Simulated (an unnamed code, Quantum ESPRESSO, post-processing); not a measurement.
# Screening and band shifts of Ga2O2, 1 layer, part 5 of 6

Aim: how Ga2O2, 1 layer screens a field along its normal, and what the field does to its bands.

Quantum ESPRESSO 7.5; plane-wave DFT, PBE, GBRV ultrasoft pseudopotentials; geometry and cross-check by the unnamed code with PAW datasets.

So far. Step 11 (Self-consistent run: field 0.4 V/Å): The dipole goes from -0.0000 to 0.0904 e Å, 0.2261 e Å per V/Å. Step 12 (Potential by pp.x): The slope in the vacuum is 0.400 eV/Å for an applied 0.40 V/Å, as it should be.

### Step 13. Band structure: field 0.4 V/Å

Input file f3.bands.in:

```
&control
  prefix = 'f3.bands'
  outdir = './out'
  pseudo_dir = './pseudo'
  calculation = 'bands'
  tefield = .true.
  dipfield = .true.
/
&system
  ibrav = 0
  nat = 4
  ntyp = 2
  ecutwfc = 40
  ecutrho = 200
  occupations = 'smearing'
  smearing = 'fd'
  degauss = 0.004
  edir = 3
  emaxpos = 0.97
  eopreg = 0.04
  eamp = 0.00777876
  nbnd = 31
/
&electrons
  conv_thr = 1e-07
  mixing_beta = 0.4
  electron_maxstep = 120
  mixing_mode = 'local-TF'
/
ATOMIC_SPECIES
  O   15.9990  o_pbe_v1.2.uspp.F.UPF
  Ga  69.7230  ga_pbe_v1.4.uspp.F.UPF
CELL_PARAMETERS angstrom
  3.09854417029834 -0.00000000000000 -0.00000000000000
  -1.54927208514917 2.68341796622654 -0.00000000000000
  -0.00000000000000 -0.00000000000000 21.09983285910000
ATOMIC_POSITIONS crystal
  O   0.333333333333 0.666666666667 0.405902183692
  Ga  0.000000000000 -0.000000000000 0.440653283074
  Ga  -0.000000000000 -0.000000000000 0.559346322207
  O   0.333333333333 0.666666666667 0.594098211026
K_POINTS crystal_b
4
  0.0000000000 0.0000000000 0.0000000000 14
  0.5000000000 0.0000000000 0.0000000000 14
  0.3333333333 0.3333333333 0.0000000000 14
  0.0000000000 0.0000000000 0.0000000000 1
```

Run with:

```console
$ cp -r out/f3.save out/f3.bands.save
$ cp out/f3.xml out/f3.bands.xml
$ OMP_NUM_THREADS=1 mpirun -n 4 pw.x -nk 4 -in f3.bands.in > f3.bands.out
```

Numbers of over 12 decimals in the logs are rounded to 6 here.

Output:

```text
[banner, memory and clock lines left out]
Program PWSCF v.7.5 starts
[citation notice left out]

[...]
bravais-lattice index     =            0
     lattice parameter (alat)  =       5.8554  a.u.
     unit-cell volume          =    1183.9180 (a.u.)^3
     number of atoms/cell      =            4
     number of atomic types    =            2
     number of electrons       =        50.00
     number of Kohn-Sham states=           31
     kinetic-energy cutoff     =      40.0000  Ry
     charge density cutoff     =     200.0000  Ry
     Exchange-correlation=  SLA  PW   PBX  PBC
                           (   1   4   3   4   0   0   0)

[...]
PseudoPot. # 1 for O  read from file:
     ./pseudo/o_pbe_v1.2.uspp.F.UPF
     Pseudo is Ultrasoft + core correction, Zval =  6.0
     Generated by new atomic code, or converted to UPF format
     Using radial grid of  737 points,  5 beta functions with:
                l(1) =   0
                l(2) =   0
                l(3) =   1
                l(4) =   1
                l(5) =   2
     Q(r) pseudized with  8 coefficients,  rinner =    0.900   0.900   0.900
                                                       0.900   0.900

     PseudoPot. # 2 for Ga read from file:
     ./pseudo/ga_pbe_v1.4.uspp.F.UPF
     Pseudo is Ultrasoft + core correction, Zval = 19.0
     Generated by new atomic code, or converted to UPF format
     Using radial grid of  871 points,  6 beta functions with:
                l(1) =   0
                l(2) =   0
                l(3) =   1
                l(4) =   1
                l(5) =   2
                l(6) =   2
     Q(r) pseudized with  8 coefficients,  rinner =    1.250   1.250   1.250
                                                       1.250   1.250

     atomic species   valence    mass     pseudopotential
     O                 6.00    15.99900     O ( 1.00)
     Ga               19.00    69.72300     Ga( 1.00)

     No symmetry found

[...]
number of k points=    43  Fermi-Dirac smearing, width (Ry)=  0.0040
[...]
Dense  grid:    56573 G-vectors     FFT dimensions: (  27,  27, 180)

     Smooth grid:    40475 G-vectors     FFT dimensions: (  24,  24, 162)

     Check: negative core charge=   -0.000001

     The potential is recalculated from file :
     ./out/f3.bands.save/charge-density

     negative rho (up, down):  4.657E-04 0.000E+00

     Adding external electric field

     Computed dipole along edir(3) :
        Dipole                0.1709 Ry au,          0.4344 Debye
        Dipole field          0.0018 Ry au,

        E field amplitude [Ha a.u.]:  7.7788E-03
        Potential amp.        0.4567 Ry
        Total length         38.2780 bohr

     Starting wfcs are   32 randomized atomic wfcs

     Band Structure Calculation
     Davidson diagonalization with overlap

     ethr =  2.00E-10,  avg # of iterations = 45.5

     End of band structure calculation

          k = 0.0000 0.0000 0.0000 (  5007 PWs)   bands (ev):

   -95.2767 -95.2767 -95.2478 -95.1785 -95.1785 -95.1516 -20.9410 -20.7566
   -15.9354 -15.9354 -15.8281 -15.8281 -15.7933 -15.6514 -15.6514 -15.4867
   -15.4867 -15.4062  -8.8360  -5.5906  -4.3462  -4.3462  -4.1653  -4.1653
    -2.8811  -0.6889   2.2083   2.5302   3.7969   5.3420   5.6084

          k = 0.0357 0.0206 0.0000 (  5025 PWs)   bands (ev):

   -95.2768 -95.2767 -95.2479 -95.1786 -95.1785 -95.1517 -20.9337 -20.7496
   -15.9343 -15.9327 -15.8276 -15.8254 -15.7888 -15.6526 -15.6515 -15.4897
   -15.4870 -15.4013  -8.8192  -5.5914  -4.4227  -4.3604  -4.2390  -4.1793
    -2.8486  -0.6086   2.2565   2.5601   3.8234   5.3628   5.6324

[...]
```

On 4 MPI ranks of Intel Xeon Platinum 8488C (Sapphire Rapids), shared host.

Band numbers count within the set of bands kept for display. The electronic bands at the labelled points (eV, zero at the highest filled level of the SCF mesh; v1 is the highest filled band, c1 the lowest empty one):

```
  point     v4     v3     v2     v1    c1    c2    c3    c4
      Γ  -2.05  -1.87  -1.87  -0.59  1.60  4.50  4.82  6.09
halfway  -2.64  -2.60  -2.40  -0.09  3.77  5.34  6.10  6.98
      M  -3.10  -2.90  -2.22  -0.27  2.90  5.47  6.68  8.29
halfway  -3.73  -2.75  -2.12  -0.14  3.40  6.13  7.10  7.19
      K  -4.57  -2.52  -2.03   0.00  3.76  5.71  6.59  7.94
halfway  -3.05  -2.86  -2.50  -0.03  4.31  5.62  6.46  6.80
      Γ  -2.05  -1.87  -1.87  -0.59  1.60  4.50  4.82  6.09
```

Upper empty bands that drop with the field can be states of the vacuum, held by the sawtooth; they depend on the cell's width.

Along this path the valence top lies at K and the conduction bottom at Γ.

### Step 14. Valence density

The density shows how far the electrons spill into the vacuum.

Input file f0.rho.in:

```
&inputpp
  prefix = 'f0'
  outdir = './out'
  filplot = 'f0.rho.dat'
  plot_num = 0
/
```

Run with:

```console
$ OMP_NUM_THREADS=1 mpirun -n 4 pp.x -in f0.rho.in > f0.rho.out
```

Output:

```text
[banner, memory and clock lines left out]
Program POST-PROC v.7.5 starts

          URL

     ./out/f0.save/

     IMPORTANT: XC functional enforced from input :
     Exchange-correlation= PBE
                           (   1   4   3   4   0   0   0)
     Any further DFT definition will be discarded
     Please, verify this is what you really want

     Check: negative core charge=   -0.000001

     negative rho (up, down):  4.681E-04 0.000E+00

     Adding external electric field

     Computed dipole along edir(3) :
        Dipole               -0.0000 Ry au,         -0.0000 Debye
        Dipole field         -0.0000 Ry au,

        Potential amp.        0.0000 Ry
        Total length         38.2780 bohr

     Calling punch_plot, plot_num =   0
     Writing data to file  f0.rho.dat
     Message from routine chdens:
     namelist plot not found or invalid, exiting
```

Read from the output:

```
electrons by integration : 50.00 e
```

Mean over planes. The valence density, planar mean by z:

| z (Å) | valence density, planar mean (e/Å³) |
| --- | --- |
| 6.0 | 2.5e-4 |
| 6.5 | 0.00133 |
| 7.0 | 0.00737 |
| 7.5 | 0.0443 |
| 8.0 | 0.290 |
| 8.5 | 0.920 |
| 9.0 | 1.92 |
| 9.5 | 2.37 |
| 10.0 | 0.243 |
| 10.5 | 0.142 |
| 11.0 | 0.194 |
| 11.5 | 1.51 |
| 12.0 | 2.63 |
| 12.5 | 0.985 |
| 13.0 | 0.406 |
| 13.5 | 0.0651 |
| 14.0 | 0.0105 |
| 14.5 | 0.00186 |
| 15.0 | 3.4e-4 |

Valence density in the ca plane at fractional y = 0.667, with atoms of O within 0.2 Å of it. It is the smooth field of the valence electrons, not physical close to the nuclei.

Values in e/Å³, 5 rows by 16 columns, each cell a mean:
```
0.0 0.0 0.0 0.0 0.0 0.0 0.0 0.1 0.4 0.2 0.3 0.3 0.0 0.0 0.0 0.0
0.0 0.0 0.0 0.0 0.0 0.0 0.0 0.3 0.3 0.1 0.2 0.4 0.1 0.0 0.0 0.0
0.0 0.0 0.0 0.0 0.0 0.0 0.1 2.8 1.2 0.1 0.2 2.9 0.9 0.0 0.0 0.0
0.0 0.0 0.0 0.0 0.0 0.0 0.1 4.1 1.6 0.1 0.2 4.2 1.4 0.0 0.0 0.0
0.0 0.0 0.0 0.0 0.0 0.0 0.0 0.6 0.4 0.1 0.2 0.7 0.2 0.0 0.0 0.0
```
Columns run along c (16.0 Å, from fractional 0.04 to 0.80 of the cell), rows up along a (3.1 Å). Atoms in or near the plane, at fractional coordinates: O at (0.41, 0.33), O at (0.59, 0.33).

The density integrates to 50.000 electrons, as the 50 of the input ask.

### Step 15. Density by pp.x

Input file f2.rho.in:

```
&inputpp
  prefix = 'f2'
  outdir = './out'
  filplot = 'f2.rho.dat'
  plot_num = 0
/
```

Run with:

```console
$ OMP_NUM_THREADS=1 mpirun -n 4 pp.x -in f2.rho.in > f2.rho.out
```

### Step 16. Charge moved by a field of 0.2 V/Å

This step gave:

```
largest charge moved across a plane : 0.001064 e/Å²
dipole step                         : -0.9833 eV
```

The planar mean oscillates, so the rows of the table below give means over windows of 0.5 Å about each position, cut where the curve ends. Its maxima inside the range that stand out by 2 % of the span (Å: e/Å³): 7.85: 7.5e-4, 8.79: 4.4e-4, 10.08: 2.5e-4, 11.84: 2.0e-4, 12.66: -2.0e-4. Its minima: 8.44: 2.0e-4, 9.26: -2.1e-4, 11.02: -2.5e-4, 12.31: -4.4e-4, 13.25: -7.5e-4.

Planar mean against z; means over each step:

z (Å), planar mean (e/Å³) and a bar from the least value:
```
      3.5    0.00000 ###############
      4.0    0.00000 ###############
      4.5    0.00000 ###############
      5.0    0.00000 ###############
      5.5    0.00001 ###############
      6.0    0.00003 ###############
      6.5    0.00008 #################
      7.0    0.00023 ####################
      7.5    0.00054 ############################
      8.0    0.00064 ##############################
      8.5    0.00031 ######################
      9.0    0.00012 #################
      9.5   -0.00008 #############
     10.0    0.00019 ###################
     10.5    0.00003 ###############
     11.0   -0.00020 ##########
     11.5    0.00003 ###############
     12.0   -0.00001 ##############
     12.5   -0.00032 #######
     13.0   -0.00057 #
     13.5   -0.00060 
     14.0   -0.00027 ########
     14.5   -0.00010 ############
     15.0   -0.00003 ##############
     15.5   -0.00001 ##############
     16.0    0.00000 ###############
     16.5    0.00000 ###############
     17.0    0.00000 ###############
     17.5    0.00000 ###############
```

The running integral, electrons below z oscillates, so the rows of the table below give means over windows of 0.5 Å about each position, cut where the curve ends. Its maxima inside the range that stand out by 2 % of the span (Å: e/Å²): 9.03: 0.00100, 10.43: 0.00106, 11.96: 0.00100. Its minima: 9.61: 9.3e-4, 11.37: 9.3e-4.

Table of running integral, electrons below z by z; means over each step:

| z (Å) | running integral, electrons below z (e/Å²) |
| --- | --- |
| 4.0 | 1.0e-7 |
| 4.5 | 3.5e-7 |
| 5.0 | 1.2e-6 |
| 5.5 | 4.0e-6 |
| 6.0 | 1.3e-5 |
| 6.5 | 4.2e-5 |
| 7.0 | 1.2e-4 |
| 7.5 | 3.3e-4 |
| 8.0 | 6.6e-4 |
| 8.5 | 8.5e-4 |
| 9.0 | 9.8e-4 |
| 9.5 | 9.4e-4 |
| 10.0 | 9.9e-4 |
| 10.5 | 0.00106 |
| 11.0 | 9.8e-4 |
| 11.5 | 9.4e-4 |
| 12.0 | 9.8e-4 |
| 12.5 | 8.5e-4 |
| 13.0 | 6.4e-4 |
| 13.5 | 3.1e-4 |
| 14.0 | 1.1e-4 |
| 14.5 | 3.7e-5 |
| 15.0 | 1.1e-5 |
| 15.5 | 3.1e-6 |
| 16.0 | 8.5e-7 |
| 16.5 | 2.3e-7 |
| 17.0 | 6.2e-8 |

### Step 17. Polarisability from the dipole between 0 and 0.1 V/A

Read from the output:

```
change of slope in the vacuum : 0.10000 eV/Å
polarisability a cell         : 3.253 Å³
sheet polarisability 4πα/A    : 4.916 Å
```

Change of the potential energy, second field less first against z:

| z (Å) | change of the potential energy, second field less first (eV) |
| --- | --- |
| 0.0 | -0.404 |
| 0.5 | -0.759 |
| 1.0 | -0.709 |
| 1.5 | -0.659 |
| 2.0 | -0.609 |
| 2.5 | -0.559 |
| 3.0 | -0.509 |
| 3.5 | -0.459 |
| 4.0 | -0.409 |
| 4.5 | -0.359 |
| 5.0 | -0.309 |
| 5.5 | -0.259 |
| 6.0 | -0.209 |
| 6.5 | -0.160 |
| 7.0 | -0.113 |
| 7.5 | -0.0710 |
| 8.0 | -0.0414 |
| 8.5 | -0.0254 |
| 9.0 | -0.0169 |
| 9.5 | -0.0110 |
| 10.0 | -0.00374 |
| 10.5 | -1.9e-4 |
| 11.0 | 0.00266 |
| 11.5 | 0.00956 |
| 12.0 | 0.0160 |
| 12.5 | 0.0232 |
| 13.0 | 0.0375 |
| 13.5 | 0.0643 |
| 14.0 | 0.105 |
| 14.5 | 0.151 |
| 15.0 | 0.200 |
| 15.5 | 0.250 |
| 16.0 | 0.300 |
| 16.5 | 0.350 |
| 17.0 | 0.400 |
| 17.5 | 0.450 |
| 18.0 | 0.500 |
| 18.5 | 0.550 |
| 19.0 | 0.600 |
| 19.5 | 0.650 |
| 20.0 | 0.700 |
| 20.5 | 0.670 |

### Step 18. Dipole against field

Dipole along the normal, dipole moment against applied field:

```csv
applied field (V/Å),"dipole along the normal, dipole moment (e·Å)"
0.000,0
0.100,0.0226
0.200,0.0452
0.400,0.0904
```

### Step 19. The same in the unnamed code: field 0.1 V/Å

A second code with its own PAW datasets, on the same atoms.

Level of this step: plane-wave DFT, PBE, unnamed-code PAW (unnamed code).

Input file input.yaml:

```yaml
crystal:
  lattice:
    - [3.0985441703, 0.0, 0.0]
    - [-1.5492720851, 2.6834179662, 0.0]
    - [0.0, 0.0, 21.0998328591]
  atoms:
    - { symbol: O, position: [0.3333333333, 0.6666666667, 0.4059021837] }
    - { symbol: Ga, position: [0.0, 0.0, 0.4406532831] }
    - { symbol: Ga, position: [0.0, 0.0, 0.5593463222] }
    - { symbol: O, position: [0.3333333333, 0.6666666667, 0.594098211] }
kpoints:
  mp_grid: { grid: [12, 12, 1] }
hamiltonian:
  xc: pbe
scf:
  occupations: { method: fermi_dirac, width: 0.054 }
  convergence: { dr2_threshold: 1.0e-09 }
efield:
  axis: 3
  dipole_correction: true
  ramp_position: 0.97
  ramp_width: 0.04
  amplitude: 0.1
output:
  write_potential: true
  write_density: true
  volumetric_format: npy
```

Run with:

```console
$ dft run input.yaml --threads 4 --pin off --max-ram 8192MiB --backend cpu --events-out ev --progress --plain --runs-dir out
```

Output:

```text
[...]
Crystal: 4 atoms, lattice volume = 175.439 Å³
Basis set: ecut = 420 eV, 3407 PW (Γ)
Bands: 23, of which v1, the nominal top of the filled ones, is band 19 counted from 1 (18 counted from 0)
Symmetry: 6 space group operations
k-points: 19 of 144 (time reversal used)
[...]
SCF iter   1: F=—  HF=-8704.811837 eV  |F-HF|=—  |Δ(HF+E_count)|=         —  Δρ=8.02e-2  dr2=1.20e1  ethr=3.10e-3  p=0.028 e·Å  D=2.84e-2 V/Å  ΔV_dip=-0.60 eV  dr2_dipole=2.41e-4  V_vac-E_F(+/−)=8.04/6.75 eV  ⟨swp⟩=7.3  Hψ=2067  notcnv=0
[...]
SCF iter  13: F=-8701.694068 eV  HF=-8701.694068 eV  |F-HF|=1.58e-10  |Δ(HF+E_count)|=  8.91e-11  Δρ=3.30e-7  dr2=2.63e-10  ethr=2.63e-12  p=0.023 e·Å  D=2.33e-2 V/Å  ΔV_dip=-0.49 eV  dr2_dipole=4.25e-11  V_vac-E_F(+/−)=6.72/5.32 eV  ⟨swp⟩=3.0  Hψ=938  notcnv=0
SCF 1 converged in 13 iterations: F = -8701.694068 eV  dr2 = 2.63e-10
[...]
SCF converged after 13 iterations
Free energy (F): -8701.694068 eV
[...]
Internal energy: -8701.694068 eV  (E = F + TS)
E sigma→0 (E₀):  -8701.694068 eV
Entropy (-TS):   -0.000000 eV (-0.000 meV/atom)
Fermi energy:    -1.743416 eV
Dipole field:    D = 0.023326 V/Å  (p = 0.022615 e·Å, saw-weighted, corrected)
Work function:   not extracted (applied field tilts the vacuum); planar V_es + V_field profile in the machine report
[...]
--- Band table (eV; the first three rows and the last of 19) ---
  k-point 0: bands = [... 15 lower, -4.6287, -4.5711, -4.5711, -3.2260, -1.0414, 1.8798, 3.7377, 4.2804]
  k-point 1: bands = [... 15 lower, -4.9215, -4.7058, -4.6438, -3.0846, -0.6428, 2.1490, 3.8775, 4.4067]
  k-point 2: bands = [... 15 lower, -5.3451, -4.9124, -4.8377, -2.8761, 0.2080, 2.7503, 4.2857, 4.7799]
  k-point 18: bands = [... 15 lower, -7.2251, -5.1405, -4.6973, -2.6516, 1.1057, 3.0629, 3.9470, 5.2856]
```

Elapsed: 2.1 s, on 4 threads; peak memory 0.48 GiB.

Read from the output:

```
free energy             : -8701.6941 eV
Fermi energy            : -1.743 eV
gap by band count       : 1.610 eV
dipole along the normal : 0.02261 e·Å
```

At 0.1 V/Å the unnamed code's dipole is 0.0226 e Å against 0.0226 from pw.x.

### Step 20. Cross-check with the unnamed code: field -0.1 V/Å

input.yaml is the input of step 19 with these lines changed:

```diff
@@ -22,3 +22,3 @@
   ramp_width: 0.04
-  amplitude: 0.1
+  amplitude: -0.1
 output:
```

Output:

```text
[...]
Crystal: 4 atoms, lattice volume = 175.439 Å³
Basis set: ecut = 420 eV, 3407 PW (Γ)
Bands: 23, of which v1, the nominal top of the filled ones, is band 19 counted from 1 (18 counted from 0)
Symmetry: 6 space group operations
k-points: 19 of 144 (time reversal used)
[...]
--- Band table (eV; the first three rows and the last of 19) ---
  k-point 0: bands = [... 15 lower, -4.6609, -4.6035, -4.6035, -3.2583, -1.0738, 1.8475, 3.7192, 4.2714]
  k-point 1: bands = [... 15 lower, -4.9539, -4.7381, -4.6762, -3.1169, -0.6752, 2.1166, 3.8583, 4.3986]
  k-point 2: bands = [... 15 lower, -5.3774, -4.9447, -4.8701, -2.9085, 0.1757, 2.7180, 4.2638, 4.7746]
  k-point 18: bands = [... 15 lower, -7.2575, -5.1728, -4.7297, -2.6839, 1.0734, 3.0306, 3.9147, 5.2532]
[key lines of the parts left out:]
SCF converged after 13 iterations
Free energy (F): -8701.694070 eV
Fermi energy:    -1.775766 eV
Dipole field:    D = -0.023344 V/Å  (p = -0.022633 e·Å, saw-weighted, corrected)
```

It took 2.1 s on 4 threads; peak memory 0.48 GiB; 7.8 s of CPU time.

Numbers from this step:

| Quantity | Value |
| --- | --- |
| Fermi energy | -1.776 eV |
| dipole along the normal | -0.02263 e·Å |

### Step 21. Dipole against field, the unnamed code

Table of dipole along the normal, dipole moment by applied field:

```
applied field (V/Å)  dipole along the normal, dipole moment (e·Å)
            -0.1000                                       -0.0226
             0.0000                                       -5.6e-6
             0.1000                                        0.0226
```

[end of part 5 of 6]

[Logs are printed without paths, hosts, clocks, repeated set-up lines and the standing remarks that a program may print on its own settings, such as how far it seeks lower states.]

[Hosts, paths, dates, database ids (printed as entryN), source tags and the programs' standing remarks are cut or masked in the printed files.]

[Maps of the electrostatic potential energy from the unnamed code leave out the sawtooth potential of an applied field or a dipole correction, so their vacuum need not be flat; planar profiles and work functions include it.]
